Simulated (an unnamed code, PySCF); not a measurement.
Diatomic NaMg+, closed-shell singlet (lowest of 2S+1 = 1, 3 at CCSD(T)/def2-TZVPP on PBE0 minima; our sources give no spin for the ground state, which may be another).

Constants: fifth-degree fit in 1/R to seven points, most abundant isotopes. Runs in def2 and cc sets follow the lowest solution found near the PBE0 minimum. The singlet is held restricted. HF and MP2 rows in def2 and cc sets belong to the determinant that coupled cluster picked by its CCSD energy.

Codes used: unnamed code (Gaussian orbitals); PySCF for 3-21G rows, 6-31G* rows. Values without a source in brackets are computed.

| level | r_e (Å) | ω_e (cm⁻¹) | α_e (cm⁻¹) | B_e (cm⁻¹) |
|---|---|---|---|---|
| HF/3-21G | 3.345 | 139 | 0.0013 | 0.128 |
| HF/6-31G* | 3.322 | 142 | 0.0013 | 0.130 |
| HF/def2-TZVPP | 3.331 | 140 | 0.0014 | 0.129 |
| HF/def2-QZVPP | 3.326 | 140 | 0.0014 | 0.130 |
| SVWN5/def2-TZVPP | 3.146 | 156 | 0.0014 | 0.145 |
| PBE/def2-TZVPP | 3.208 | 152 | 0.0014 | 0.140 |
| BP86/6-31G* | 3.245 | 143 | 0.0014 | 0.136 |
| r2SCAN/def2-TZVPP | 3.260 | 147 | 0.0014 | 0.135 |
| B97M-V/def2-TZVPP | 3.229 | 141 | 0.0017 | 0.138 |
| B3LYP/6-31G* | 3.198 | 150 | 0.0014 | 0.140 |
| B3LYP/def2-TZVPP | 3.208 | 150 | 0.0014 | 0.140 |
| PBE0/def2-TZVPP | 3.213 | 153 | 0.0014 | 0.139 |
| BHLYP/def2-TZVPP | 3.200 | 153 | 0.0014 | 0.140 |
| CAM-B3LYP/def2-TZVPP | 3.171 | 156 | 0.0014 | 0.143 |
| wB97X-V/def2-TZVPP | 3.204 | 156 | 0.0014 | 0.140 |
| wB97M-V/def2-TZVPP | 3.185 | 147 | 0.0016 | 0.142 |
| B2PLYP/def2-TZVPP | 3.212 | 151 | 0.0014 | 0.139 |
| MP2/6-31G* | 3.274 | 148 | 0.0014 | 0.134 |
| MP2/def2-TZVPP | 3.241 | 148 | 0.0015 | 0.137 |
| MP2/def2-QZVPP | 3.205 | 155 | 0.0013 | 0.140 |
| SCS-MP2/def2-TZVPP | 3.252 | 147 | 0.0015 | 0.136 |
| SCS-MP2/def2-QZVPP | 3.219 | 154 | 0.0013 | 0.139 |
| CCSD/def2-TZVPP | 3.247 | 149 | 0.0014 | 0.136 |
| CCSD/def2-QZVPP | 3.214 | 155 | 0.0013 | 0.139 |
| CCSD(T)/def2-TZVPP | 3.242 | 149 | 0.0014 | 0.137 |
| CCSD(T)/def2-QZVPP | 3.207 | 156 | 0.0013 | 0.140 |

Correlated levels freeze the inner cores; with def2 sets outer-core shells near the valence are correlated too. Rows in 3-21G, 6-31G* carry no dispersion term and start afresh at each structure (6-31G* with six Cartesian d functions). MP2/6-31G* freezes PySCF's default core, which is smaller on s-block atoms.

Doubts at one or more of the structures used: a restricted determinant that unrestricted orbitals would lower (HF/def2-TZVPP, HF/def2-QZVPP, MP2/def2-TZVPP, MP2/def2-QZVPP, SCS-MP2/def2-TZVPP, SCS-MP2/def2-QZVPP, CCSD/def2-TZVPP, CCSD/def2-QZVPP, CCSD(T)/def2-TZVPP, CCSD(T)/def2-QZVPP).

The unnamed code is a quantum-chemistry and plane-wave program.
